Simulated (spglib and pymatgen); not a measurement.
# ErScS₃: one structure

An unreduced description of a crystal follows.

```xyz
20
Lattice="0.0000 -6.3534 0.0000 -6.9709 0.0000 0.0000 6.9709 6.3534 -9.5395" Properties=species:S:1:pos:R:3 pbc="T T T"
Er     3.4663     2.9453    -5.0250
Er    -2.0947    -3.9347    -0.2553
Er    -0.0192    -0.7580    -5.0250
Er    -5.5801    -0.2314    -0.2553
S     -1.5006     3.7865    -6.7051
S     -1.5377    -2.5476    -3.3294
S      1.0330     1.7475    -5.0466
S     -2.4524     0.4399    -5.0466
S      1.9848    -1.5991    -6.7051
S      1.9477    -1.6185    -3.3294
S     -6.6323    -2.7368    -0.2768
S     -0.6132     0.6097    -1.9354
S     -0.5761     0.6291    -8.0991
S     -4.0987    -4.7758    -1.9354
S      2.9093     1.5582    -8.0991
S     -3.1469    -1.4293    -0.2768
Sc     4.1993    -0.5169    -7.4450
Sc     0.7138     2.7043    -7.4450
Sc    -2.8277    -0.4724    -2.6753
Sc     0.6578    -3.6936    -2.6753
```

Question: What is the symmetry of this crystal? Give space group, standard cell and sites.

Answer: Orthorhombic, point group mm2, Pearson symbol oP20; the primitive cell holds 20 atoms. Sites, in one of the equivalent choices of origin:

Space group Pna2₁ (No. 33); a = 6.971 Å, b = 6.353 Å, c = 9.540 Å, α = β = γ = 90.00°

```tsv
atom	site	symmetry	x	y	z
Er	4a	1	0.1011	0.0414	0.4919
Sc	4a	1	0.4960	0.0035	0.2382
S	4a	1	0.3136	0.3262	0.3157
S	4a	1	0.1810	0.8231	0.1696
S	4a	1	0.0498	0.3529	0.9896
```

Coordinates from mp-1190244 of the Materials Project (computed, not measured). (spglib and pymatgen; tolerance 0.01 Å.)
